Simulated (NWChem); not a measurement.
```
            SMILES    formula       geometry optimised at
-  ---------------  ---------  --------------------------
A     O=CO[SiH2]Cl  CH3ClO2Si  B3LYP/6-31G* (spherical d)
B        O=CB(F)CO   C2H4BFO2  B3LYP/6-31G* (spherical d)
C  O=C[Si@@H](O)Cl  CH3ClO2Si  B3LYP/6-31G* (spherical d)
D      CC(=O)B(O)F   C2H4BFO2  B3LYP/6-31G* (spherical d)
```

Question: Rank by dipole moment, lowest first, as NWChem gives it at PBE/def2-TZVP. Flexible species stand in one conformer each, which need not be the lowest.

Answer: B (1.21 D), D (1.55 D), A (2.00 D), C (2.66 D)
